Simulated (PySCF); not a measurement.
Gas-phase reaction: Si₂H₅ + 3 SiHF = 3 SiH₂F + 2 SiH

Energies from PySCF, thermal terms from the rigid-rotor harmonic-oscillator model, ideal gas at 1 bar. † marks an energy on the PBE0/def2-TZVP geometry and frequencies; other levels use their own. 6-31G* has spherical d functions here. Open shells (unrestricted): Si₂H₅ (multiplicity 2), SiH₂F (multiplicity 2), SiH (multiplicity 2, electronic degeneracy 4); the rest are closed-shell singlets. Spin-orbit splitting is ignored; it lowers the true energy and changes the entropy of SiH. B3LYP is the form with VWN-RPA correlation. Si₂H₅, SiHF, SiH₂F: computed as isolated molecules; such fragments, hydroxides, amides, oligomers or adducts are transient or little studied in the gas. The harmonic model lacks anharmonicity and excited electronic states, which grow with temperature; levels with a mode under 35 cm⁻¹ are left out. Internal rotation in Si₂H₅ is treated as a harmonic vibration of one conformer, which makes the entropy rough.

ΔH° and ΔS° at 298 K: B3LYP/6-31G* 410 kJ, 137 J/K; HF/6-31G* 253 kJ, 139 J/K; HF/def2-TZVP† 231 kJ, 137 J/K.

**Question.** With the heat capacities included, give log10 K (1 bar) at 500, 600, 1000, 1200, 2000 K from B3LYP/6-31G*, HF/6-31G*, HF/def2-TZVP†.

**Answer.** 
| T (K) | B3LYP/6-31G* | HF/6-31G* | HF/def2-TZVP† |
|---|---|---|---|
| 500 | -35.7 | -19.1 | -16.9 |
| 600 | -28.6 | -14.7 | -12.9 |
| 1000 | -14.4 | -6.0 | -5.0 |
| 1200 | -10.8 | -3.8 | -3.0 |
| 2000 | -3.8 | 0.4 | 0.8 |
